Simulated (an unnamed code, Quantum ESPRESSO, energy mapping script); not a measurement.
# VBr2O: energy mapping under PBE+U (3.52 eV), QE, GBRV, part 2 of 3

Aim: the exchange couplings of VBr2O from the energies of a few collinear orders, and the ordering temperature that they give.

PBE with U = 3.52 eV on V d, ortho-atomic projectors; plane waves, U on orthogonalised atomic orbitals unless named otherwise, collinear spin, no spin–orbit coupling.

So far. Step 3 (Parallel start in cell A (8 atoms)): The run ends ferromagnetic.

### 4. Compensated +− start in cell A (8 atoms)

Level of this step: PBE with U = 3.52 eV on V d, ortho-atomic projectors, GBRV potentials (Quantum ESPRESSO).

This order reverses 2 of the 2 neighbours at 3.60 Å, 2 of the 2 neighbours at 3.67 Å and 0 of the 4 neighbours at 5.14 Å, counted for an average magnetic atom.

pw.in reads:

```
&control
  calculation = 'scf'
  prefix = 'pw'
  outdir = './tmp/'
  pseudo_dir = './pseudo/'
  verbosity = 'low'
/
&system
  ibrav = 0
  nat = 8
  ntyp = 4
  ecutwfc = 45
  ecutrho = 360
  nbnd = 46
  occupations = 'smearing'
  smearing = 'fd'
  degauss = 0.00367493
  nspin = 2
  starting_magnetization(1) = 0.1538
  starting_magnetization(2) = -0.1538
/
&electrons
  conv_thr = 2.0e-08
  electron_maxstep = 120
  mixing_beta = 0.3
  mixing_mode = 'plain'
/
ATOMIC_SPECIES
  V1 50.9415 V.upf
  V2 50.9415 V.upf
  Br 79.9040 Br.upf
  O 15.9990 O.upf
CELL_PARAMETERS angstrom
  -3.60296176 3.66722019 0.00000000
  3.60490368 3.66722019 0.00000000
  -1.73639396 1.86188095 -6.57120626
ATOMIC_POSITIONS crystal
  V1 0.00000000 0.00000000 0.00000000
  V2 0.50000000 0.50000000 0.00000000
  Br 0.88333268 0.75331010 0.73067338
  Br 0.38333269 0.25331011 0.73067338
  Br 0.61666732 0.74668990 0.26932662
  Br 0.11666731 0.24668989 0.26932662
  O 0.75000000 0.25000000 0.00000000
  O 0.25000000 0.75000000 0.00000000
K_POINTS automatic
  5 4 3 0 0 0
HUBBARD {ortho-atomic}
U V1-3d 3.52
U V2-3d 3.52
```

Command:

```console
> OMP_NUM_THREADS=1 mpirun -n 4 pw.x -nk 4 -in pw.in > pw.out
```

What it wrote:

```text
[banner, memory and clock lines left out]
Program PWSCF v.7.5 starts
[...]
unit-cell volume          =    1172.1558 (a.u.)^3
     number of atoms/cell      =            8
[...]
number of electrons       =        66.00
     number of Kohn-Sham states=           46
     kinetic-energy cutoff     =      45.0000  Ry
     charge density cutoff     =     360.0000  Ry
     scf convergence threshold =      2.0E-08
[...]
Exchange-correlation= SLA  PW   PBE  PBE
[...]
Hubbard projectors: ortho-atomic
     Hubbard parameters of DFT+U (Dudarev formulation) in eV:
[...]
atomic species   magnetization
[...]
2 Sym. Ops., with inversion, found
[...]
number of k points=    31  Fermi-Dirac smearing, width (Ry)=  0.0037
[...]
Number of occupied Hubbard levels =    6.0000
     Atomic wfc used for Hubbard projectors are orthogonalized
[...]
iteration #  1     ecut=    45.00 Ry     beta= 0.30
[...]
Number of occupied Hubbard levels =    5.3805
[...]
total energy              =    -541.72712743 Ry
     estimated scf accuracy    <       1.92387887 Ry
     total magnetization       =     0.00 Bohr mag/cell
     absolute magnetization    =     3.38 Bohr mag/cell
     iteration #  2     ecut=    45.00 Ry     beta= 0.30
[...]
total energy              =    -542.08441134 Ry
     estimated scf accuracy    <       0.52911859 Ry
     total magnetization       =     0.00 Bohr mag/cell
     absolute magnetization    =     3.68 Bohr mag/cell
     iteration #  3     ecut=    45.00 Ry     beta= 0.30
[...]
total energy              =    -542.17512778 Ry
     estimated scf accuracy    <       0.18117634 Ry
     total magnetization       =    -0.00 Bohr mag/cell
     absolute magnetization    =     3.06 Bohr mag/cell
[...]
total energy              =    -542.20830995 Ry
[...]
iteration # 13     ecut=    45.00 Ry     beta= 0.30
[...]
total energy              =    -542.20831046 Ry
     estimated scf accuracy    <       0.00000008 Ry
     total magnetization       =     0.00 Bohr mag/cell
     absolute magnetization    =     2.64 Bohr mag/cell
     iteration # 14     ecut=    45.00 Ry     beta= 0.30
[...]
Magnetic moment per site  (integrated on atomic sphere of radius R)
     atom   1 (R=0.145)  charge=  9.1580  magn=  0.8351
     atom   2 (R=0.145)  charge=  9.1580  magn= -0.8351
[...]
k =-0.1426 0.1402 0.0774 (  5990 PWs)   bands (ev):
[...]
k =-0.1426 0.1402-0.1834 (  5969 PWs)   bands (ev):
[...]
k =-0.1426 0.1402 0.3382 (  5980 PWs)   bands (ev):
[...]
[... cut ...]
[...]
k = 0.1783 0.1752 0.2633 (  5971 PWs)   bands (ev):
[...]
k =-0.3566-0.3504-0.0050 (  5976 PWs)   bands (ev):
[...]
k =-0.3566-0.3504-0.2658 (  5972 PWs)   bands (ev):
[...]
k =-0.1426 0.1402 0.0774 (  5990 PWs)   bands (ev):
[...]
k =-0.1426 0.1402-0.1834 (  5969 PWs)   bands (ev):
[...]
k = 0.0357 0.3154 0.0799 (  5984 PWs)   bands (ev):
[...]
k = 0.0357 0.3154-0.1808 (  5996 PWs)   bands (ev):
[...]
k = 0.0357 0.3154 0.3407 (  5970 PWs)   bands (ev):
[...]
k =-0.4993-0.2101 0.0724 (  5958 PWs)   bands (ev):
[...]
k =-0.4993-0.2101-0.1884 (  5970 PWs)   bands (ev):
[...]
k =-0.4993-0.2101 0.3332 (  5974 PWs)   bands (ev):
[...]
k =-0.3210-0.0350 0.0749 (  5980 PWs)   bands (ev):
[...]
k =-0.3210-0.0350-0.1859 (  5973 PWs)   bands (ev):
[...]
k =-0.3210-0.0350 0.3357 (  5972 PWs)   bands (ev):
[...]
k =-0.2853 0.2805-0.1059 (  5975 PWs)   bands (ev):
[...]
k =-0.1070 0.4556-0.1034 (  5973 PWs)   bands (ev):
[...]
k =-0.6419-0.0699 0.1498 (  5966 PWs)   bands (ev):
[...]
k =-0.6419-0.0699-0.1110 (  5962 PWs)   bands (ev):
[...]
k =-0.6419-0.0699 0.4106 (  5976 PWs)   bands (ev):
[...]
k =-0.4636 0.1053 0.1523 (  5959 PWs)   bands (ev):
[...]
k =-0.4636 0.1053-0.1085 (  5957 PWs)   bands (ev):
[...]
8.0329   8.8344  12.5519  12.8294  13.0740  13.3531
          k =-0.4636 0.1053 0.4131 (  5963 PWs)   bands (ev):
[...]
2.3563   2.4081   2.5629   2.6000   2.7093   3.3392   3.8059   3.8539
     4.1338   6.0680   6.1316   6.9704   7.3360   7.3495   7.4314   7.6388
     8.0846   9.1480  12.3886  12.4389  12.5349  13.6131
     the Fermi energy is     4.8984 ev
!    total energy              =    -542.20831060 Ry
     estimated scf accuracy    <       0.00000001 Ry
     smearing contrib. (-TS)   =      -0.00000039 Ry
     internal energy E=F+TS    =    -542.20831021 Ry
     The total energy is F=E-TS. E is the sum of the following terms:
     one-electron contribution =    -345.69393547 Ry
     hartree contribution      =     194.24882243 Ry
     xc contribution           =    -158.16624793 Ry
     ewald contribution        =    -233.02903831 Ry
     Hubbard energy            =       0.43208906 Ry
     total magnetization       =    -0.00 Bohr mag/cell
     absolute magnetization    =     2.64 Bohr mag/cell
     convergence has been achieved in  14 iterations
```

Spin moment in the sphere by atom:

```csv
atom,spin moment in the sphere (μB)
V1,0.835
V2,-0.835
Br3,0.000
Br4,0.000
Br5,0.000
Br6,0.000
O7,0.000
O8,0.000
```

The run ends antiferromagnetic, 15.42 meV a magnetic atom above the parallel order of its cell, a difference that unlike orbital or electronic states can set, not exchange alone.

### 5. Run 3 (parallel; cell B, 8 atoms)

The parallel order again, as the reference for this cell.

This run holds the same structure in another cell (a 5.141 → 3.604 Å, b 5.142 → 7.047 Å, c 7.047 → 7.334 Å, α 89.1 → 105.3°, β 68.8 → 90.0°, γ 89.0 → 104.3°).

pw.in reads:

```
&control
  calculation = 'scf'
  prefix = 'pw'
  outdir = './tmp/'
  pseudo_dir = './pseudo/'
  verbosity = 'low'
/
&system
  ibrav = 0
  nat = 8
  ntyp = 3
  ecutwfc = 45
  ecutrho = 360
  nbnd = 48
  occupations = 'smearing'
  smearing = 'fd'
  degauss = 0.00367493
  nspin = 2
  starting_magnetization(1) = 0.1538
/
&electrons
  conv_thr = 2.0e-08
  electron_maxstep = 120
  mixing_beta = 0.3
  mixing_mode = 'plain'
/
ATOMIC_SPECIES
  V 50.9415 V.upf
  Br 79.9040 Br.upf
  O 15.9990 O.upf
CELL_PARAMETERS angstrom
  -3.60393272 0.00000000 0.00000000
  1.73639396 -1.86188095 6.57120626
  0.00194192 7.33444038 0.00000000
ATOMIC_POSITIONS crystal
  V 0.00000000 0.00000000 0.00000000
  V 0.00000000 0.00000000 0.50000000
  Br 0.13002258 0.26932662 0.31832140
  Br 0.13002258 0.26932662 0.81832140
  Br 0.86997742 0.73067338 0.68167860
  Br 0.86997742 0.73067338 0.18167860
  O 0.50000000 0.00000000 0.00000000
  O 0.50000000 0.00000000 0.50000000
K_POINTS automatic
  6 3 3 0 0 0
HUBBARD {ortho-atomic}
U V-3d 3.52
```

What it wrote:

```text
[banner, memory and clock lines left out]
Program PWSCF v.7.5 starts
[...]
unit-cell volume          =    1172.1558 (a.u.)^3
     number of atoms/cell      =            8
[...]
number of electrons       =        66.00
     number of Kohn-Sham states=           48
     kinetic-energy cutoff     =      45.0000  Ry
     charge density cutoff     =     360.0000  Ry
[...]
The total energy is F=E-TS. E is the sum of the following terms:
     one-electron contribution =    -345.78694015 Ry
     hartree contribution      =     194.36034981 Ry
     xc contribution           =    -158.18508329 Ry
     ewald contribution        =    -233.02903830 Ry
     Hubbard energy            =       0.43010018 Ry
     total magnetization       =     2.00 Bohr mag/cell
     absolute magnetization    =     3.38 Bohr mag/cell
     convergence has been achieved in  18 iterations
[key lines of the parts left out:]
!    total energy              =    -542.21070568 Ry
the Fermi energy is     4.6216 ev
```

The run ends ferromagnetic. For each magnetic atom its energy differs from the parallel run of the first cell by -0.55 meV, an error that one common reference would have brought in.

### 6. Run 4 (compensated +−; cell B, 8 atoms)

This order reverses 0 of the 2 neighbours at 3.60 Å, 2 of the 2 neighbours at 3.67 Å and 4 of the 4 neighbours at 5.14 Å, counted for an average magnetic atom.

pw.in, as its differences from that of step 5:

```diff
@@ -10,6 +10,6 @@
   nat = 8
-  ntyp = 3
+  ntyp = 4
   ecutwfc = 45
   ecutrho = 360
-  nbnd = 48
+  nbnd = 46
   occupations = 'smearing'
@@ -19,2 +19,3 @@
   starting_magnetization(1) = 0.1538
+  starting_magnetization(2) = -0.1538
 /
@@ -27,3 +28,4 @@
 ATOMIC_SPECIES
-  V 50.9415 V.upf
+  V1 50.9415 V.upf
+  V2 50.9415 V.upf
   Br 79.9040 Br.upf
@@ -35,4 +37,4 @@
 ATOMIC_POSITIONS crystal
-  V 0.00000000 0.00000000 0.00000000
-  V 0.00000000 0.00000000 0.50000000
+  V1 0.00000000 0.00000000 0.00000000
+  V2 0.00000000 0.00000000 0.50000000
   Br 0.13002258 0.26932662 0.31832140
@@ -46,2 +48,3 @@
 HUBBARD {ortho-atomic}
-U V-3d 3.52
+U V1-3d 3.52
+U V2-3d 3.52
```

What it wrote:

```text
[banner, memory and clock lines left out]
Program PWSCF v.7.5 starts
[...]
unit-cell volume          =    1172.1558 (a.u.)^3
     number of atoms/cell      =            8
[...]
number of electrons       =        66.00
     number of Kohn-Sham states=           46
     kinetic-energy cutoff     =      45.0000  Ry
     charge density cutoff     =     360.0000  Ry
[...]
The total energy is F=E-TS. E is the sum of the following terms:
     one-electron contribution =    -345.76354771 Ry
     hartree contribution      =     194.33229914 Ry
     xc contribution           =    -158.18052162 Ry
     ewald contribution        =    -233.02903830 Ry
     Hubbard energy            =       0.43066172 Ry
     total magnetization       =    -0.00 Bohr mag/cell
     absolute magnetization    =     3.16 Bohr mag/cell
     convergence has been achieved in  16 iterations
[key lines of the parts left out:]
!    total energy              =    -542.21015175 Ry
the Fermi energy is     4.7848 ev
```

The run ends antiferromagnetic, 3.47 meV a magnetic atom above the parallel order of its cell, a difference that unlike orbital or electronic states can set, not exchange alone.

### 7. Parallel start in cell C (8 atoms)

A new cell needs its own zero of energy.

The cell differs from that of the last finished run.

pw.in reads:

```
&control
  calculation = 'scf'
  prefix = 'pw'
  outdir = './tmp/'
  pseudo_dir = './pseudo/'
  verbosity = 'low'
/
&system
  ibrav = 0
  nat = 8
  ntyp = 3
  ecutwfc = 45
  ecutrho = 360
  nbnd = 48
  occupations = 'smearing'
  smearing = 'fd'
  degauss = 0.00367493
  nspin = 2
  starting_magnetization(1) = 0.1538
/
&electrons
  conv_thr = 2.0e-08
  electron_maxstep = 120
  mixing_beta = 0.3
  mixing_mode = 'plain'
/
ATOMIC_SPECIES
  V 50.9415 V.upf
  Br 79.9040 Br.upf
  O 15.9990 O.upf
CELL_PARAMETERS angstrom
  0.00097096 3.66722019 0.00000000
  1.86656780 -1.80533924 -6.57120626
  -7.20786545 0.00000000 0.00000000
ATOMIC_POSITIONS crystal
  V 0.00000000 0.00000000 0.50000000
  V 0.00000000 0.00000000 0.00000000
  Br 0.36731617 0.73067338 0.93034798
  Br 0.36731617 0.73067338 0.43034798
  Br 0.63268383 0.26932662 0.06965202
  Br 0.63268383 0.26932662 0.56965202
  O 0.00000000 0.00000000 0.25000000
  O 0.00000000 0.00000000 0.75000000
K_POINTS automatic
  6 3 3 0 0 0
HUBBARD {ortho-atomic}
U V-3d 3.52
```

What it wrote:

```text
[banner, memory and clock lines left out]
Program PWSCF v.7.5 starts
[...]
unit-cell volume          =    1172.1558 (a.u.)^3
     number of atoms/cell      =            8
[...]
number of electrons       =        66.00
     number of Kohn-Sham states=           48
     kinetic-energy cutoff     =      45.0000  Ry
     charge density cutoff     =     360.0000  Ry
[...]
The total energy is F=E-TS. E is the sum of the following terms:
     one-electron contribution =    -345.78704497 Ry
     hartree contribution      =     194.36046677 Ry
     xc contribution           =    -158.18509697 Ry
     ewald contribution        =    -233.02903833 Ry
     Hubbard energy            =       0.43009921 Ry
     total magnetization       =     2.00 Bohr mag/cell
     absolute magnetization    =     3.38 Bohr mag/cell
     convergence has been achieved in  18 iterations
[key lines of the parts left out:]
!    total energy              =    -542.21070816 Ry
the Fermi energy is     4.6217 ev
```

The run ends ferromagnetic. For each magnetic atom its energy differs from the parallel run of the first cell by -0.57 meV, an error that one common reference would have brought in.

[end of part 2 of 3]

[Logs and program files are shortened in this print: banners, set-up blocks, solver, clock and traceback lines can be left out without a mark of their own.]

[Logs are printed without paths, hosts, clocks, repeated set-up lines and the standing remarks that a program may print on its own settings, such as how far it seeks lower states.]

[Hosts, paths, dates, database ids (printed as entryN), source tags and the programs' standing remarks are cut or masked in the printed files.]

[Where a cell is said to come from a database of computed structures, the database is the Materials Project.]
